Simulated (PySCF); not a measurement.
Gas-phase reaction: 2 CH3SiH2 + 2 H2CSiH2 ⇌ C4H8 (isobutene) + i-Si4H10

Computed with PySCF and rigid-rotor harmonic-oscillator thermochemistry at 1 bar. † marks an energy on the PBE0/def2-TZVP geometry and frequencies; other levels use their own. MP2 freezes the core. 6-31G* has spherical d functions here. Open shells (unrestricted): CH3SiH2 (multiplicity 2); the rest are closed-shell singlets. B3LYP is the form with VWN-RPA correlation. CH3SiH2, H2CSiH2: computed as isolated molecules; such fragments, hydroxides, amides, oligomers or adducts are transient or little studied in the gas. MP2 isn't extrapolated to the basis-set limit; its ΔH°(298 K) is -549.1 kJ in def2-SVP and -533.6 kJ in def2-TZVPP. The harmonic model lacks anharmonicity and excited electronic states, which grow with temperature; levels with a mode under 35 cm⁻¹ are left out. Internal rotation in CH3SiH2, C4H8 (isobutene), i-Si4H10 is treated as a harmonic vibration of one conformer, which makes the entropy rough.

| level | ΔE electronic, kJ | ΔH°(298 K), kJ | ΔS°(298 K), J/K | ΔG°(1600 K), kJ |
|---|---|---|---|---|
| B3LYP/6-31G* | -553 | -535 | -328 | -32 |
| HF/6-31G* | -528 | -508 | -328 | -3 |
| HF/def2-TZVP† | -491 | -473 | -327 | 28 |
| M06-2X/def2-TZVP† | -543 | -525 | -327 | -24 |
| MP2/def2-TZVPP† | -551 | -534 | -327 | -33 |
| PBE/def2-SVP | -570 | -553 | -330 | -48 |
| PBE/def2-TZVP† | -542 | -524 | -327 | -23 |
| PBE0/def2-SVP† | -589 | -572 | -327 | -70 |
| LDA/def2-TZVP† | -618 | -600 | -327 | -99 |
ΔH° is lowest at LDA/def2-TZVP† and highest at HF/def2-TZVP†. No reference value is set beside these.
